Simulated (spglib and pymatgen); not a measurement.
**Tb3Te3N: one structure**

```cif
data_N4Tb12Te12
_chemical_formula_sum 'Tb12 Te12 N4'
_space_group_name_H-M_alt 'P21/c'
_space_group_IT_number 14
_space_group_name_Hall '-P 2ybc'
_cell_length_a 8.14356
_cell_length_b 12.02757
_cell_length_c 8.67489
_cell_angle_alpha 90.000
_cell_angle_beta 108.862
_cell_angle_gamma 90.000
loop_
_atom_site_label
_atom_site_type_symbol
_atom_site_symmetry_multiplicity
_atom_site_Wyckoff_symbol
_atom_site_fract_x
_atom_site_fract_y
_atom_site_fract_z
_atom_site_occupancy
Tb1 Tb 4 e 0.60214 0.47663 0.36174 1
Tb2 Tb 4 e 0.16160 0.58859 0.20501 1
Tb3 Tb 4 e 0.23189 0.29192 0.34508 1
Te1 Te 4 e 0.22233 0.02108 0.41426 1
Te2 Te 4 e 0.50583 0.23304 0.18692 1
Te3 Te 4 e 0.95300 0.19121 0.01676 1
N1 N 4 e 0.32712 0.46561 0.37659 1
```

Problem. List the strongest reflections for neutron radiation (λ = 1.5401 Å).

Solution. Simulated powder pattern, neutron, λ = 1.5401 Å (kinematic, ideal powder, no thermal factors, coherent scattering alone; the 30 strongest lines at most, above 1 %, up to 2θ = 90°):

| 2θ (°) | I/Imax (%) | hkl |
|---|---|---|
| 13.04 | 49 | (011) |
| 14.71 | 20 | (020) |
| 14.90 | 100 | (-1 1 1) |
| 27.13 | 41 | (-2 1 2) |
| 27.46 | 29 | (220) |
| 27.70 | 37 | (102) |
| 28.77 | 51 | (131) |
| 29.68 | 39 | (040) |
| 31.15 | 29 | (032) |
| 31.81 | 43 | (-1 1 3) |
| 31.91 | 25 | (140) |
| 33.82 | 36 | (-3 1 1) |
| 34.65 | 57 | (-3 0 2) |
| 35.70 | 21 | (310) |
| 35.75 | 28 | (132) |
| 38.97 | 23 | (051) |
| 41.04 | 31 | (142) |
| 42.38 | 31 | (-1 1 4) |
| 43.56 | 20 | (052) |
| 44.94 | 28 | (-3 4 1) |
| 49.63 | 24 | (420) |
| 50.39 | 42 | (-4 3 1) |
| 51.89 | 21 | (124) |
| 54.04 | 19 | (044) |
| 58.14 | 21 | (072) |
| 61.29 | 20 | (422) |
| 61.66 | 19 | (-4 1 5) |
| 69.07 | 30 | (-3 5 5) |
| 82.56 | 22 | (017) |
| 84.85 | 25 | (481) |

The structure is the DFT-relaxed one (GGA, GGA+U or r2SCAN) of Materials Project entry mp-1192600. Worked out with spglib and pymatgen to 0.01 Å.
